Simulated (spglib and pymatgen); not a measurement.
## GdZnIn in P6₃/mmc

```cif
data_Gd2In2Zn2
_chemical_formula_sum 'Gd2 Zn2 In2'
_space_group_name_H-M_alt 'P63/mmc'
_space_group_IT_number 194
_space_group_name_Hall '-P 6c 2c'
_cell_length_a 4.69297
_cell_length_b 4.69297
_cell_length_c 7.20865
_cell_angle_alpha 90.000
_cell_angle_beta 90.000
_cell_angle_gamma 120.000
loop_
_atom_site_label
_atom_site_type_symbol
_atom_site_symmetry_multiplicity
_atom_site_Wyckoff_symbol
_atom_site_fract_x
_atom_site_fract_y
_atom_site_fract_z
_atom_site_occupancy
Gd1 Gd 2 a 0.00000 0.00000 0.00000 1
Zn1 Zn 2 d 0.66667 0.33333 0.25000 1
In1 In 2 c 0.33333 0.66667 0.25000 1
```

Question: Do the factor-group analysis of the Γ-point phonons.

Answer: Point group 6/mmm, 6 atoms in the primitive cell, 18 modes. Γ = 2B1g + 2E2g + 3A2u + B2u + 3E1u + E2u. Acoustic: A2u + E1u. IR active: 2A2u + 2E1u. Raman active: 2E2g. Silent: 2B1g + B2u + E2u. (Labels as in phonopy's character tables, standard setting.)

The structure is the DFT-relaxed one (GGA, GGA+U or r2SCAN) of Materials Project entry mp-1018711. By spglib and pymatgen, symprec 0.01 Å.
